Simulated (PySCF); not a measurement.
Gas-phase reaction: 3 SiCl + Si2H6 ⇌ 3 SiH2Cl + 2 Si

Energies from PySCF, thermal terms from the rigid-rotor harmonic-oscillator model, ideal gas at 1 bar. † marks an energy on the PBE0/def2-TZVP geometry and frequencies; other levels use their own. 6-31G* has spherical d functions here. Open shells (unrestricted): SiCl (multiplicity 2, electronic degeneracy 4), SiH2Cl (multiplicity 2), Si (multiplicity 3, electronic degeneracy 9); the rest are closed-shell singlets. Spin-orbit splitting is ignored; it lowers the true energy and changes the entropy of SiCl, Si. B3LYP is the form with VWN-RPA correlation. SiH2Cl: computed as isolated molecules; such fragments, hydroxides, amides, oligomers or adducts are transient or little studied in the gas. The harmonic model lacks anharmonicity and excited electronic states, which grow with temperature; levels with a mode under 35 cm⁻¹ are left out. Internal rotation in Si2H6 is treated as a harmonic vibration of one conformer, which makes the entropy rough.

```tsv
level	ΔE electronic, kJ	ΔH°(298 K), kJ	ΔS°(298 K), J/K	ΔG°(2500 K), kJ
B3LYP/6-31G*	471	465	134	134
HF/def2-TZVP†	281	276	134	-54
PBE/def2-SVP	485	480	133	151
PBE/def2-TZVP†	480	475	134	145
PBE0/def2-QZVP†	457	452	134	122
PBE0/def2-TZVP	457	452	134	122
ωB97M-V/def2-TZVP†	498	493	134	163
ωB97X-V/def2-TZVP†	488	483	134	153
```
ΔH° is lowest at HF/def2-TZVP† and highest at ωB97M-V/def2-TZVP†. No reference value is set beside these.
